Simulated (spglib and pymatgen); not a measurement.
# RbBH₄ in F-43m

Space group F-43m (No. 216); a = b = c = 6.906 Å, α = β = γ = 90.00°

```tsv
atom	site	symmetry	x	y	z
Rb	4a	-43m	0.0000	0.0000	0.0000
B	4b	-43m	0.5000	0.5000	0.5000
H	16e	.3m	0.6024	0.6024	0.6024
```

The cell is strained by -2 % along [111]; perpendicular directions and fractional coordinates are kept.

Question: What space group results, and how do the sites split?

Answer: Trigonal, point group 3m (order 6, from 24), Pearson symbol hR6. (No energy is implied.) Sites in one of the equivalent settings:

Space group R3m, hexagonal axes (No. 160); a = b = 4.8836 Å, c = 11.7231 Å, α = β = 90.00°, γ = 120.00°

```csv
atom,site,symmetry,x,y,z
Rb,3a,3m,0.0000,0.0000,0.0000
B,3a,3m,0.0000,0.0000,0.5000
H,9b,.m,0.0602,0.5301,0.1325
H,3a,3m,0.0000,0.0000,0.6024
```

Structure: Materials Project mp-1219553, relaxed with DFT. Analysis: spglib and pymatgen, 0.01 Å.
